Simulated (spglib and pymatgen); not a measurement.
# Lu$_{2}$In: one structure

An unreduced description of a crystal follows.

```
Lu2In
1.0
    2.62111     4.53990     6.56190
    2.62111     4.53990     0.00000
   -2.62111     4.53990     0.00000
In Lu
2 4
Direct
  0.58934   0.75534   0.99667
  0.08934   0.58868   0.33001
  0.33934   0.67201   0.66334
  0.08934   0.25534   0.99667
  0.58934   0.08868   0.33001
  0.83934   0.17201   0.66334
```

Q: Reduce this cell to its standard setting and name the space group.

A: Hexagonal, point group 6/mmm, Pearson symbol hP6; the primitive cell holds 6 atoms. Sites, in one of the equivalent choices of origin:

Space group P6₃/mmc (No. 194); a = 5.2422 Å, b = 5.2422 Å, c = 6.5619 Å, α = 90.00°, β = 90.00°, γ = 120.00°

```tsv
atom	site	symmetry	x	y	z
Lu	2a	-3m.	0.0000	0.0000	0.0000
Lu	2d	-6m2	0.6667	0.3333	0.2500
In	2c	-6m2	0.3333	0.6667	0.2500
```

Structure: Materials Project mp-1250, relaxed with DFT. (spglib and pymatgen; tolerance 0.01 Å.)
